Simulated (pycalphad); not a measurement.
Source of the numbers: pycalphad with the COST 507 light-alloy database (1999); pressure 1 atm. The database dates from 1999; later assessments differ in places, in temperatures and in the compounds included. Phase fractions are per mole of atoms. Kinetics are ignored, which matters at the lower temperatures.

### Question
Give the equilibrium state of Zr-8.67Al (at.%) at 397 °C.

### Answer
```
T = 670.00 K, P = 101325 Pa, N = 1 mol of atoms
G = -38395 J/mol, H = 1306 J/mol, S = 59.25 J/(mol K)  (SER reference)
chemical potentials (J/mol): Zr -31030, Al -115971
phase             fraction      x(Zr)      x(Al)
HCP_A3              0.7210     0.9765     0.0235
ALZR3               0.2790     0.7500     0.2500
```

### Question
Give the equilibrium state of Zr-8.67Al (at.%) at 1597 °C.

### Answer
```
T = 1870.00 K, P = 101325 Pa, N = 1 mol of atoms
G = -135621 J/mol, H = 44294 J/mol, S = 96.21 J/(mol K)  (SER reference)
chemical potentials (J/mol): Zr -131016, Al -184129
phase             fraction      x(Zr)      x(Al)
BCC_A2              0.9768     0.9154     0.0846
LIQUID              0.0232     0.8236     0.1764
```

Database names, with the compositions (at.%) that they take in these runs: ALZR3: Zr 75 Al 25. BCC_A2 is bcc; HCP_A3 is hcp.
